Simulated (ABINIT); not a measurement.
ABINIT run on Be2C (Fm-3m, 3 atoms in the cell): self-consistent single point.

Computed with PBE, norm-conserving pseudopotentials (PseudoDojo nc-sr-05 PBE standard) (plane waves; ABINIT).

The change in words: lattice scaled by 0.98. Reference geometry:
```yaml
crystal:
  lattice:
    - [0.00000, 2.15685, 2.15685]
    - [2.15685, 0.00000, 2.15685]
    - [2.15685, 2.15685, 0.00000]
  atoms:
    - { symbol: Be, position: [0.75000, 0.75000, 0.75000] }
    - { symbol: Be, position: [0.25000, 0.25000, 0.25000] }
    - { symbol: C, position: [0.00000, 0.00000, 0.00000] }
```

Reference input (self-consistent single point, DFT, PBE, plane waves, norm-conserving pseudopotentials (PseudoDojo nc-sr-05 PBE standard)): pseudos = [Be.upf, C.upf]; ecut = 44 Ha; ixc = 11; occopt = 3; tsmear = 0.00036749 Ha; ngkpt = 7 7 7; nshiftk = 1; shiftk = 0 0 0; potentials = PseudoDojo nc-sr-05 PBE standard; nband = 11; kptopt = 1; nstep = 80. This run's input differs from it in these lines:

```diff
@@ -3,3 +3,3 @@
 pseudos "Be.upf, C.upf"
-acell 5.7641278667 5.7641278667 5.7641278667
+acell 5.6488452559 5.6488452559 5.6488452559
 rprim
```

Output (repeated stretches shortened):

```
--- !BeginCycle
solver: {iscf: 7, nstep: 80, nline: 4, wfoptalg: 0, }
tolerances: {toldfe: 1.00E-09, }
...

     iter   Etot(hartree)      deltaE(h)  residm     vres2
 ETOT  1  -33.874396807975    -3.387E+01 1.273E-01 3.051E+02
 ETOT  2  -33.936951553137    -6.255E-02 5.245E-03 1.168E+02
 ETOT  3  -33.956532512306    -1.958E-02 2.127E-03 2.657E-01
 ETOT  4  -33.956556980115    -2.447E-05 5.209E-04 4.694E-03
 ETOT  5  -33.956557179456    -1.993E-07 1.307E-04 9.799E-05
 ETOT  6  -33.956557187621    -8.164E-09 2.480E-04 3.974E-07
 ETOT  7  -33.956557187661    -4.087E-11 5.603E-05 1.488E-08
 ETOT  8  -33.956557187664    -2.487E-12 1.437E-04 1.846E-10
 At SCF step    8, etot is converged :
  for the second time, diff in etot=  2.487E-12 < toldfe=  1.000E-09

 Cartesian components of stress tensor (hartree/bohr^3)
  sigma(1 1)= -5.88816655E-04  sigma(3 2)=  0.00000000E+00
  sigma(2 2)= -5.88816655E-04  sigma(3 1)=  0.00000000E+00
  sigma(3 3)= -5.88816655E-04  sigma(2 1)=  0.00000000E+00

 ----iterations are completed or convergence reached----

 reduced coordinates (array xred) for    3 atoms
       0.750000000000      0.750000000000      0.750000000000
       0.250000000000      0.250000000000      0.250000000000
       0.000000000000      0.000000000000      0.000000000000
 cartesian forces (eV/Angstrom) at end:
    1     -0.00000000000000    -0.00000000000000     0.00000000000000
    2      0.00000000000000     0.00000000000000    -0.00000000000000
   [... lines left out ...]
 Fermi (or HOMO) energy (hartree) =   0.35608   Average Vxc (hartree)=  -0.44845
 Fermi (or HOMO) energy (eV) =   9.68935   Average Vxc (eV)= -12.20304
   [... lines left out ...]
total_energy        : -3.39565571876639E+01
total_energy_eV     : -9.24004912197565E+02
band_energy         : -1.27275772934964E+01
...

-Cartesian components of stress tensor (GPa)         [Pressure=  1.7324E+01 GPa]
- sigma(1 1)= -1.73235812E+01  sigma(3 2)=  0.00000000E+00
- sigma(2 2)= -1.73235812E+01  sigma(3 1)=  0.00000000E+00
- sigma(3 3)= -1.73235812E+01  sigma(2 1)=  0.00000000E+00

 Calculation completed.
```

The run converged in 8 iterations. Against the reference run the free energy rises by 24.3 meV/atom, the pressure goes from 3.00 to 17.32 GPa and the gap on the mesh goes from 1.419 to 1.453 eV.

The starting cell comes from a database of computed structures (which also holds hypothetical and non-ambient phases and stackings), without a prior relaxation at this level. Its lattice was rescaled by a random factor within 2.5 % of one. For this run, on top of that: lattice scaled by 0.98. With a pressure of about 17 GPa the cell is away from its equilibrium volume at this level.
